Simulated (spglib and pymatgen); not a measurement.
**K₂Sm₂IrO₇ in R-3c**

Space group R-3c, hexagonal axes (No. 167); a = 5.7356 Å, b = 5.7356 Å, c = 37.9428 Å, α = 90.00°, β = 90.00°, γ = 120.00°

```csv
atom,site,symmetry,x,y,z
K,12c,3.,0.0000,0.0000,0.0870
Sm,12c,3.,0.0000,0.0000,0.1908
Ir,6b,-3.,0.0000,0.0000,0.0000
O,36f,1,0.2504,0.3193,0.0272
O,6a,32,0.0000,0.0000,0.2500
```

Question: How many optical modes are there at Γ, of which symmetry, and which show in IR and Raman spectra?

Answer: Point group -3m, 24 atoms in the primitive cell, 72 modes. Γ = 5A1g + 6A2g + 11Eg + 6A1u + 7A2u + 13Eu. Acoustic: A2u + Eu. IR active: 6A2u + 12Eu. Raman active: 5A1g + 11Eg. Silent: 6A2g + 6A1u. (Labels as in phonopy's character tables, standard setting.)

Coordinates from mp-555268 of the Materials Project (computed, not measured). (spglib and pymatgen; tolerance 0.01 Å.)
